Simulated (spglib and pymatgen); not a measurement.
Simulated powder pattern, Fe Kα, λ = 1.93735 Å (kinematic, ideal powder, no thermal factors, no anomalous dispersion; the 14 strongest lines at most, above 1 %, up to 2θ = 90°):

| 2θ (°) | I/Imax (%) |
|---|---|
| 31.25 | 13 |
| 33.46 | 18 |
| 41.04 | 20 |
| 41.12 | 100 |
| 41.96 | 22 |
| 46.00 | 13 |
| 46.43 | 44 |
| 53.59 | 26 |
| 53.62 | 14 |
| 55.49 | 14 |
| 55.68 | 24 |
| 70.29 | 10 |
| 80.79 | 10 |
| 80.94 | 17 |

Question: Which structure gives this pattern?
A. Li8Pr7Ge10, Cmmm (No. 65), a = 6.9654 Å, b = 33.7958 Å, c = 4.4703 Å, α = β = γ = 90.00°
B. Li2PrSb2, P4/nmm, origin choice 1 (No. 129), a = b = 4.6170 Å, c = 11.1061 Å, α = β = γ = 90.00°
C. Pr2Ni3Ge5, Ibam (No. 72), a = 9.7889 Å, b = 11.7564 Å, c = 5.9345 Å, α = β = γ = 90.00°
D. Li(PrGe3)2, Cmmm (No. 65), a = 4.1483 Å, b = 21.6457 Å, c = 4.2979 Å, α = β = γ = 90.00°

Answer: D, Li(PrGe3)2, Cmmm (No. 65), a = 4.1483 Å, b = 21.6457 Å, c = 4.2979 Å, α = β = γ = 90.00°

Other candidates: Li8Pr7Ge10, DFT-relaxed, Materials Project mp-1190840; Pr2Ni3Ge5, DFT-relaxed, Materials Project mp-1188239; Li2PrSb2, DFT-relaxed, Materials Project mp-22446.

Structure: Materials Project mp-4960, relaxed with DFT. By spglib and pymatgen, symprec 0.01 Å.
